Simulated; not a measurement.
Excitons in Na3MoO4Cl (P4/nmm).

```yaml
crystal:
  lattice:
    - [7.49420, 0.00000, 0.00000]
    - [0.00000, 7.49420, 0.00000]
    - [0.00000, 0.00000, 5.34090]
  atoms:
    - { symbol: Na, position: [0.75000, 0.75000, 0.00000] }
    - { symbol: Na, position: [0.75000, 0.25000, 0.00000] }
    - { symbol: Na, position: [0.25000, 0.25000, 0.00000] }
    - { symbol: Na, position: [0.25000, 0.75000, 0.00000] }
    - { symbol: Na, position: [0.50000, 0.00000, 0.63891] }
    - { symbol: Na, position: [0.00000, 0.50000, 0.36109] }
    - { symbol: Mo, position: [0.00000, 0.00000, 0.50000] }
    - { symbol: Mo, position: [0.50000, 0.50000, 0.50000] }
    - { symbol: Cl, position: [0.50000, 0.00000, 0.15543] }
    - { symbol: Cl, position: [0.00000, 0.50000, 0.84457] }
    - { symbol: O, position: [0.81027, 0.00000, 0.70049] }
    - { symbol: O, position: [0.50000, 0.31027, 0.70049] }
    - { symbol: O, position: [0.18973, 0.00000, 0.70049] }
    - { symbol: O, position: [0.50000, 0.68973, 0.70049] }
    - { symbol: O, position: [0.31027, 0.50000, 0.29951] }
    - { symbol: O, position: [0.00000, 0.18973, 0.29951] }
    - { symbol: O, position: [0.68973, 0.50000, 0.29951] }
    - { symbol: O, position: [0.00000, 0.81027, 0.29951] }
```

Geometry: measured cell, ions relaxed with PBE. The runs that relaxed it are not among those shown.

A Bethe-Salpeter run (PBE orbitals; 2×2×4 mesh, bands v30 to c10, scissors 2.911 eV, screening to 150 eV, broadening 0.15 eV) has a direct gap of 7.25 eV among its transition levels and RPA ε∞ of 2.51 and 2.53.

**Question.** How strongly is the lowest exciton bound, is it bright, and where is the triplet?

The lowest singlet lies at 4.291 eV, 2.957 eV below the direct gap of 7.248 eV; it is dark (under 2 % of the strongest listed), and the first strong state is at 4.698 eV. The lowest triplet lies 396 meV below the lowest singlet, which need not be its partner. Averaged over the axes and within the window, the tallest peak of ε₂ lies at 7.8 eV without the electron-hole interaction and at 12.2 eV with it (not always the same feature), and its height goes from 4.9 to 5.6; the share of the area under ε₂ that lies below the direct gap goes from 3 % (broadening alone) to 8 %. One cell of this mesh carries a screened Coulomb term of about 0.96 eV (Madelung constant of a cube times e² over ε∞ and the supercell's size, a rough estimate for this lattice), and the binding is 3.1 times that, so the term does not set it; only a second mesh can show it settled.

Limits: static screening, a rigid shift from a G0W0 run not at the basis limit; no spin-orbit coupling; coarse k mesh.

The run (G0W0 and BSE, PBE, Na3MoClO4, 18 atoms, k-mesh 2×2×4, cutoff 420 eV, 487 empty bands, screening cutoff 150 eV, plasmon pole) took 35 s on 1 × NVIDIA H100 80GB HBM3 (shared by up to 6 runs) with 2 threads of AMD EPYC 7R13 (Zen 3), shared host.

[Paths, hosts, dates, memory and timing lines, banners, echoed tables and standing remarks are left out of the program output.]

[Logs are printed without paths, hosts, clocks, repeated set-up lines and the standing remarks that a program may print on its own settings, such as how far it seeks lower states.]

[Runs of the session that timed out or met a known fault of the program may be left out.]

[Cells called generated may have been cut or substituted from an entry of the Crystallography Open Database or the Materials Project.]

[Hosts, paths, dates, database ids (printed as entryN), source tags and the programs' standing remarks are cut or masked in the printed files.]
